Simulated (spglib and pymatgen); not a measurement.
A powder of Ta is tetragonal.

Simulated powder pattern, Cu Kα, λ = 1.54184 Å (kinematic, ideal powder, no thermal factors, no anomalous dispersion; the 18 strongest lines at most, above 1 %, up to 2θ = 90°):

```json
[
 {"2θ (°)": "33.81", "I/Imax (%)": "20"},
 {"2θ (°)": "36.22", "I/Imax (%)": "76"},
 {"2θ (°)": "37.31", "I/Imax (%)": "36"},
 {"2θ (°)": "38.24", "I/Imax (%)": "31"},
 {"2θ (°)": "39.28", "I/Imax (%)": "66"},
 {"2θ (°)": "40.14", "I/Imax (%)": "100"},
 {"2θ (°)": "41.14", "I/Imax (%)": "47"},
 {"2θ (°)": "44.17", "I/Imax (%)": "11"},
 {"2θ (°)": "63.62", "I/Imax (%)": "21"},
 {"2θ (°)": "64.77", "I/Imax (%)": "25"},
 {"2θ (°)": "65.06", "I/Imax (%)": "11"},
 {"2θ (°)": "65.48", "I/Imax (%)": "12"},
 {"2θ (°)": "66.59", "I/Imax (%)": "19"},
 {"2θ (°)": "69.20", "I/Imax (%)": "11"},
 {"2θ (°)": "71.11", "I/Imax (%)": "11"},
 {"2θ (°)": "76.89", "I/Imax (%)": "12"},
 {"2θ (°)": "82.51", "I/Imax (%)": "15"},
 {"2θ (°)": "84.73", "I/Imax (%)": "14"}
]
```

Question: Index the lines and give the lattice centring and cell parameters.

Answer: Centring P, a = b = 10.224 Å, c = 5.303 Å, α = β = γ = 90.00°. Lines: 33.81° (002), 36.22° (410), 37.31° (330), 38.24° (202), 39.28° (212), 40.14° (411), 41.14° (331), 44.17° (312), 63.62° (532), 64.77° (413), 65.06° (602), 65.48° (333), 66.59° (720), 69.20° (721), 71.11° (004), 76.89° (820), 82.51° (414), 84.73° (742)+(812). The structure behind the pattern has space group P4₂/mnm (No. 136); the lines alone need not fix it.

The structure is the DFT-relaxed one (GGA, GGA+U or r2SCAN) of Materials Project entry mp-569794. (spglib and pymatgen; tolerance 0.01 Å.)
